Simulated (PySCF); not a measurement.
Gas-phase reaction: 2 AuCl ⇌ 2 Au + Cl2

Computed with PySCF and rigid-rotor harmonic-oscillator thermochemistry at 1 bar. † marks an energy on the PBE0/def2-TZVP geometry and frequencies; other levels use their own. Open shells (unrestricted): Au (multiplicity 2); the rest are closed-shell singlets. B3LYP is the form with VWN-RPA correlation. Au: scalar-relativistic def2 core potential, no spin-orbit coupling.

ωB97X-V/def2-TZVP† gives ΔH°(298 K) = 316 kJ.

Question: What do LDA/def2-TZVP†, B3LYP/def2-TZVP†, PBE/def2-SVP give?

Answer: LDA/def2-TZVP†: 362 kJ; B3LYP/def2-TZVP†: 282 kJ; PBE/def2-SVP: 318 kJ. For scale, ΔH°(298 K) is 316 kJ at this level, 311 kJ at ωB97M-V/def2-TZVP†, and runs from 233 to 438 kJ over the 18 levels computed.
